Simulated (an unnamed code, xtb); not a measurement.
One start, two levels: [C2H6ClGe]+ (intended: bonds 1 Cl–Ge, 2 C–Ge, 6 C–H), reference geometry (rough xTB geometry).

```xyz
10

C      0.6011    -1.3550     1.0668
Ge    -0.5454    -0.0019     0.1509
C     -0.0434     1.3367    -1.2425
Cl    -2.5149     0.0416     0.7497
H      0.8833    -0.9572     2.0443
H      1.4966    -1.5598     0.4816
H      0.0187    -2.2679     1.2088
H     -0.7880     1.3045    -2.0401
H     -0.0588     2.3263    -0.7808
H      0.9508     1.1328    -1.6387
```
Charge +1, spin multiplicity 1.

With GFN2-xTB as run in xtb the first stationary point (minimum) lies 0.67 kJ/mol below the start; the intended bonds are there; point group C2.

What does PBE0/def2-TZVP, restricted (unnamed code) give from the same start?

The same connectivity: the first stationary point (very flat minimum (lowest mode 15 cm⁻¹; its symmetry is not resolved)) lies 12.25 kJ/mol below the start; the intended bonds are there; point group C2.
Bond lengths (Å): C1–Ge2 1.909, C1–H5 1.094, C1–H6 1.090, C1–H7 1.093, Ge2–C3 1.909, Ge2–Cl4 2.076, C3–H8 1.094, C3–H9 1.093, C3–H10 1.090; angles (°): Ge2–C1–H5 108.0, Ge2–C1–H6 110.5, Ge2–C1–H7 108.4, H5–C1–H6 110.6, H5–C1–H7 108.2, H6–C1–H7 111.0, C1–Ge2–C3 130.5, C1–Ge2–Cl4 114.8, C3–Ge2–Cl4 114.8, Ge2–C3–H8 108.0, Ge2–C3–H9 108.4, Ge2–C3–H10 110.5, H8–C3–H9 108.2, H8–C3–H10 110.6 (the first ones only).  Bonds are judged by distance (1.2 times the sum of covalent radii, 1.32 for bridging hydrogen, 1.5 where pieces are held stiffly; atoms across a flat four-ring of two O, N, S or halogen bridges, and doubly bridged s-block atoms, are not joined).
